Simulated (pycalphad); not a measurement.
Source of the numbers: pycalphad with the COST 507 light-alloy database (1999); pressure 1 atm. No gas phase is included, though pure Ti would boil below 3850 K. These are 1990s assessments: newer ones move some temperatures and phases. Kinetics are ignored, which matters at the lower temperatures.

Ti-98.76W (wt.%): equilibrium cooling sequence

| T (K) | phases above | phases below |
|---|---|---|
| 3625.8 | liquid | bcc + liquid |
| 3440.2 | bcc + liquid | bcc |

Changes were sought between steps of 75 K, so a narrower field can be missed.
